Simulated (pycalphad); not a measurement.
Freezing of Mg-Al-Cu alloys with rising Cu

All values are pycalphad results on the COST 507 light-alloy database (1999) (1 atm), not direct measurements. These are 1990s assessments: newer ones move some temperatures and phases. Amounts are mole fractions of atoms.

Scheil-Gulliver runs (no diffusion in the solid, steps of 2 K) beside full equilibrium.

```csv
alloy,liquidus (K),"Scheil, half solid (K)","Scheil, 80 % solid (K)","Scheil, invariant end (K)",liquid left at that end,equilibrium solidus (K)
Mg-10.32Al-0.84Cu (at.%),859,812,710,698,0.17,719
Mg-10.32Al-3.37Cu (at.%),…,…,…,698,…,…
Mg-10.32Al-5.05Cu (at.%),833,781,751,698,0.07,753
```

Q: Complete the blanks.

A: 
- Mg-10.32Al-3.37Cu (at.%), liquidus (K): 844
- Mg-10.32Al-3.37Cu (at.%), Scheil, half solid (K): 779
- Mg-10.32Al-3.37Cu (at.%), Scheil, 80 % solid (K): 736
- Mg-10.32Al-3.37Cu (at.%), liquid left at that end: 0.09
- Mg-10.32Al-3.37Cu (at.%), equilibrium solidus (K): 734
